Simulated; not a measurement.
Input and output of a self-consistent single point for PdIn (P4mm, 2 atoms in the cell) (unnamed code).

Level of theory: PBE (plane waves, PAW; the unnamed code).

The change in words: lattice scaled by 0.98; kpoints.mp_grid.grid: 10 10 10 → 20 20 20; scf.occupations.width: 0.1 eV → 0.05 eV. Reference geometry:
```
CELL_PARAMETERS angstrom
      3.25975     0.00000     0.00000
      0.00000     3.25975     0.00000
      0.00000     0.00000     3.25975
ATOMIC_POSITIONS crystal
  In 0.50000 0.50000 0.51534
  Pd 0.00000 0.00000 0.00000
```

Reference input (self-consistent single point, DFT, PBE, plane waves, default PAW files): basis.ecutwfc = 420 eV; kpoints.mp_grid.grid = 10 10 10; hamiltonian.xc = pbe; hamiltonian.pseudopotentials = {kind: paw} (the program's default PAW files); scf.occupations.method = gaussian; scf.occupations.width = 0.1 eV. This run's input differs from it in these lines:

Input for the unnamed code:
```diff
@@ -3,7 +3,7 @@
   lattice:
-    - [3.25975000, 0.00000000, 0.00000000]
-    - [0.00000000, 3.25975000, 0.00000000]
-    - [0.00000000, 0.00000000, 3.25975000]
+    - [3.19455500, 0.00000000, 0.00000000]
+    - [0.00000000, 3.19455500, 0.00000000]
+    - [0.00000000, 0.00000000, 3.19455500]
   atoms:
-    - { symbol: In, position_ang: [1.62987500, 1.62987500, 1.67987631] }
+    - { symbol: In, position_ang: [1.59727750, 1.59727750, 1.64627878] }
     - { symbol: Pd, position_ang: [0.00000000, 0.00000000, 0.00000000] }
@@ -12,3 +12,3 @@
 kpoints:
-  mp_grid: { grid: [10, 10, 10] }
+  mp_grid: { grid: [20, 20, 20] }
 hamiltonian:
@@ -17,3 +17,3 @@
 scf:
-  occupations: { method: gaussian, width: 0.1 }
+  occupations: { method: gaussian, width: 0.05 }
 output:
```

Output, abridged:

```
SCF iter   1: F=—  HF=-12571.515592 eV  |F-HF|=—  |Δ(HF+E_count)|=         —  Δρ=1.71e-3  dr2=7.00e-4  ethr=1.77e-3  ⟨swp⟩=5.8  Hψ=65896  notcnv=0
all-band conjugate gradients solve this SCF's bands
preconditioner: auto → none
SCF iter   2: F=—  HF=-12571.516192 eV  |F-HF|=—  |Δ(HF+E_count)|=   5.99e-4  Δρ=1.07e-3  dr2=3.61e-4  ethr=2.26e-6  ⟨swp⟩=2.6  Hψ=29044  notcnv=0
SCF iter   3: F=—  HF=-12571.516182 eV  |F-HF|=—  |Δ(HF+E_count)|=   9.88e-6  Δρ=2.94e-4  dr2=1.66e-5  ethr=1.17e-6  ⟨swp⟩=2.0  Hψ=18606  notcnv=0
SCF iter   4: F=—  HF=-12571.516177 eV  |F-HF|=—  |Δ(HF+E_count)|=   4.62e-6  Δρ=4.74e-5  dr2=3.22e-7  ethr=5.36e-8  ⟨swp⟩=2.1  Hψ=22866  notcnv=0
iter 5 did not close the SCF: its close was put off for the readings that it lacked (scf_convergence_deferred on its scf_iter line)
SCF iter   5: F=-12571.516177 eV  HF=-12571.516177 eV  |F-HF|=1.32e-8  |Δ(HF+E_count)|=   2.13e-8  Δρ=1.29e-5  dr2=3.08e-8  ethr=1.04e-9  ⟨swp⟩=2.6  Hψ=23032  notcnv=0
SCF iter   6: F=-12571.516177 eV  HF=-12571.516177 eV  |F-HF|=9.22e-9  |Δ(HF+E_count)|=   2.00e-9  Δρ=6.38e-6  dr2=1.20e-8  ethr=9.94e-11  ⟨swp⟩=3.1  Hψ=55334  notcnv=0
SCF 1 converged in 6 iterations: F = -12571.516177 eV  dr2 = 1.20e-8
Free energy (F): -12571.516177 eV
Internal energy: -12571.515656 eV  (E = F + TS)
E sigma→0 (E₀):  -12571.515916 eV
Entropy (-TS):   -0.000522 eV (-0.261 meV/atom)
Fermi energy:    18.460666 eV
--- Forces (eV/Å), atoms counted from 1 ---
  atom   1  In     0.00000000     0.00000000    -0.29968938
  atom   2  Pd    -0.00000000     0.00000000     0.29983335
--- Stress (GPa, compression-positive) ---
       15.423902       0.000000       0.000000
        0.000000      15.423902       0.000000
        0.000000       0.000000      15.273970
  P = ⅓ Tr σ = 15.3739 GPa (153.739 kbar)
  The stress holds the Pulay correction. Without it, at fixed plane waves, as pw.x and ABINIT print it: P = 15.2771 GPa
```

The run converged in 6 iterations. Against the reference run the free energy rises by 63.4 meV/atom, the pressure goes from 5.53 to 15.37 GPa and the largest force goes from 0.222 to 0.300 eV/Å.

The starting cell has typed, rounded lattice constants, without a prior relaxation at this level. Its lattice was rescaled by up to half a per cent. One atom was moved a little off its site on purpose. For this run, on top of that: lattice scaled by 0.98. Spin polarisation is off. With a pressure of about 15 GPa the cell is away from its equilibrium volume at this level. The unnamed code's pressure includes its estimate of the finite-basis (Pulay) stress.

Cost on one core of a shared machine: roughly 40 s.
